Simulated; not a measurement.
Subject: the formation energy of LaBr (R-3m) from the elements. Reaction: Br (Cmce) + La (P6₃/mmc) → LaBr (R-3m). The sign is products less reactants. The value is per atom of the solid.

LaBr (R-3m), 4 atoms in the cell; this is a cell whose start was taken from, or built on, an entry of a structure database, and that this text hasn't matched to a measured one; metallic (partly filled levels) with PBE, k-point mesh 10×10×10 on the run's own vectors.
```
LaBr
1.0
   -2.01860     3.49632     0.00000
   -4.03720     0.00000     0.00000
   -2.01860     1.16544     9.86061
La Br
2 2
Direct
  0.88243   0.88243   0.35272
  0.11757   0.11757   0.64728
  0.61534   0.61534   0.15397
  0.38466   0.38466   0.84603
```

Br (Cmce), 4 atoms in the cell, k-point mesh 10×10×4 on the run's own vectors. Conventional cell: a = 6.981 Å, b = 4.147 Å, c = 8.579 Å, α = 90.00°, β = 90.00°, γ = 90.00°.

La (P6₃/mmc), 4 atoms in the cell, k-point mesh 18×18×6 on the run's own vectors. Conventional cell: a = 3.673 Å, b = 3.673 Å, c = 11.797 Å, α = 90.00°, β = 90.00°, γ = 120.00°.

Computed with an electronic-structure code (plane waves, PAW), the program's default PAW set, cutoff 420 eV, 500 eV for r2SCAN. The structures are at rest with PBE+D3(BJ); other levels are single points on them. Neutral cells; Fermi-Dirac smearing of at most 0.10 eV in the solids, energies taken to zero width. The lattices are those relaxed with PBE+D3(BJ), so at other levels the solids can be strained, which adds to the spread. A dispersion term (D3(BJ), or D4 for r2SCAN) was computed beside these levels and is taken off wherever the name lacks it. The PAW files were made for PBE and serve at the other functionals too. Space groups of crystals are read within 0.01 Å. No zero-point or thermal terms. The runs are scalar-relativistic, without spin-orbit coupling.

Problem. Give the value at the level PBE.

Solution. -1.21 eV/atom, for Br (Cmce) + La (P6₃/mmc) → LaBr (R-3m).

Problem. How does the value move with the functional?

Solution. 
```tsv
Functional	value (eV/atom)	less PBE
PBE+D3(BJ)	-1.19	0.02
r2SCAN	-1.40	-0.19
```

The levels shown span 0.21 eV/atom, from r2SCAN (-1.40) to PBE+D3(BJ) (-1.19).

The program is a code for electronic structure.
